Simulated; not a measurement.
PBE against PBE0 for Al2(mu-F)2(Me)4, multiplicity 1. Each level is taken at its own relaxed geometries (where no basis is named, def2-SVP; DFT functionals carry a dispersion term only where D3 is named).

The structure compared is the lowest at PBE0 among those that both levels reach and that pass the checks made (modes over 15 cm⁻¹, clear bonding, no singlet with degenerate open orbitals and, where defined, T1 under 0.022 for singlets or 0.03 for open shells and <S²> within 0.1 of the pure value). Its geometry at PBE0:

```xyz
20

Al    -0.0601     1.0451    -0.9658
Al     0.0606    -1.0452     0.9657
F     -1.1273     0.2128     0.3007
C      0.4419     2.8172    -0.3376
H      1.2961     3.2209    -0.9069
H      0.7278     2.8171     0.7268
H     -0.3856     3.5370    -0.4552
C     -0.6348     0.5257    -2.7510
H      0.1355     0.7551    -3.5064
H     -1.5471     1.0662    -3.0547
H     -0.8532    -0.5522    -2.8221
F      1.1278    -0.2129    -0.3008
C      0.6344    -0.5256     2.7510
H      1.5426    -1.0710     3.0584
H     -0.1393    -0.7487     3.5049
H      0.8591     0.5511     2.8205
C     -0.4414    -2.8173     0.3375
H      0.3851    -3.5378     0.4576
H     -0.7248    -2.8177    -0.7276
H     -1.2974    -3.2197     0.9050
```
Charge 0, spin multiplicity 1.

```tsv
quantity	PBE	PBE0	PBE − PBE0
mean C–Al bond (Å)	1.957	1.946	+0.011
mean C–H bond (Å)	1.111	1.103	+0.008
mean F–Al bond (Å)	1.872	1.854	+0.019
highest mode (cm⁻¹)	3064	3150	-86
harmonic zero-point energy (kcal/mol)	90.99	93.74	-2.75
```

The ab initio and DFT runs are restricted. PBE started from a stationary point reached with GFN2-xTB; PBE0 started from a stationary point reached with GFN2-xTB. Only some starts were tried; other isomers or loose complexes may lie lower. Modes are matched by rank, not by symmetry. 

PBE0 is itself an approximate functional, so these are differences between two approximations. Differences are taken before rounding.
Bonds are judged by distance (1.2 times the sum of covalent radii, 1.32 for bridging hydrogen, 1.5 where pieces are held stiffly; atoms across a flat four-ring of two O, N, S or halogen bridges, and doubly bridged s-block atoms, are not joined).
